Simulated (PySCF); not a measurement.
Gas-phase reaction: BH₂F + 4 OH + 2 BF₂OH ⇌ 3 BF(OH)₂ + 2 HF

Method: PySCF energies (xtb for GFN2) plus ideal-gas RRHO corrections (1 bar). † marks an energy on the PBE0/def2-TZVP geometry and frequencies; other levels use their own. MP2 freezes the core. Open shells (unrestricted): OH (multiplicity 2, electronic degeneracy 4); the rest are closed-shell singlets. GFN2 has no spin-polarisation term. Spin-orbit splitting is ignored; it lowers the true energy and changes the entropy of OH. BH₂F, BF₂OH, BF(OH)₂: computed as isolated molecules; such fragments, hydroxides, amides, oligomers or adducts are transient or little studied in the gas. MP2 isn't extrapolated to the basis-set limit; its ΔH°(298 K) is -1368.5 kJ in def2-SVP and -1415.0 kJ in def2-TZVPP. The harmonic model lacks anharmonicity and excited electronic states, which grow with temperature; levels with a mode under 35 cm⁻¹ are left out. Internal rotation in BF₂OH, BF(OH)₂ is treated as a harmonic vibration of one conformer, which makes the entropy rough.

ΔH° and ΔS° at 298 K: GFN2-xTB -1639 kJ, -327 J/K; M06-2X/def2-TZVP† -1345 kJ, -329 J/K; MP2/def2-TZVPP† -1415 kJ, -329 J/K; PBE0/def2-QZVP† -1309 kJ, -329 J/K; ωB97M-V/def2-TZVP† -1320 kJ, -329 J/K.

Task: With the heat capacities included, give log10 K (1 bar) at 1000, 1200, 1400, 1800, 2000 K from GFN2-xTB, M06-2X/def2-TZVP†, MP2/def2-TZVPP†, PBE0/def2-QZVP†, ωB97M-V/def2-TZVP†.

Result: 
```csv
T (K),GFN2-xTB,M06-2X/def2-TZVP†,MP2/def2-TZVPP†,PBE0/def2-QZVP†,ωB97M-V/def2-TZVP†
1000,68.5,53.0,56.7,51.2,51.7
1200,54.3,41.4,44.4,39.8,40.3
1400,44.2,33.0,35.7,31.7,32.1
1800,30.7,22.0,24.0,21.0,21.3
2000,26.0,18.1,20.0,17.2,17.5
```
